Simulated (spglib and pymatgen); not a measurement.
Space group Cmcm (No. 63); a = 3.270 Å, b = 16.474 Å, c = 5.162 Å, α = 90.00°, β = 90.00°, γ = 90.00°

```tsv
atom	site	symmetry	x	y	z
Mg	4c	m2m	0.0000	0.1104	0.7500
Mg	4c	m2m	0.0000	0.2248	0.2500
Sc	4c	m2m	0.0000	0.5573	0.2500
```

Problem. Generate every atomic position in the conventional cell.

Solution. 12 atoms, in fractional coordinates:

```tsv
atom	x	y	z
Mg	0.0000	0.1104	0.7500
Mg	0.0000	0.8896	0.2500
Mg	0.5000	0.3896	0.2500
Mg	0.5000	0.6104	0.7500
Mg	0.0000	0.2248	0.2500
Mg	0.0000	0.7752	0.7500
Mg	0.5000	0.2752	0.7500
Mg	0.5000	0.7248	0.2500
Sc	0.0000	0.4427	0.7500
Sc	0.0000	0.5573	0.2500
Sc	0.5000	0.0573	0.2500
Sc	0.5000	0.9427	0.7500
```

Structure: Materials Project mp-1185774, relaxed with DFT. Worked out with spglib and pymatgen to 0.01 Å.
